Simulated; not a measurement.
Species: H₄Si₂, SMILES `[SiH2]=[SiH2]` with one electron removed (charge 1, multiplicity 2), formula H4Si2.

Q: How many basis functions does frozen-core CCSD(T)/def2-TZVPP // CAM-B3LYP-D3(BJ)/def2-TZVP use, how many core orbitals are frozen, and how many electrons are correlated?

A: 140 basis functions and 10 frozen orbitals, which leaves 11 correlated electrons. Core time is of the order of seconds.
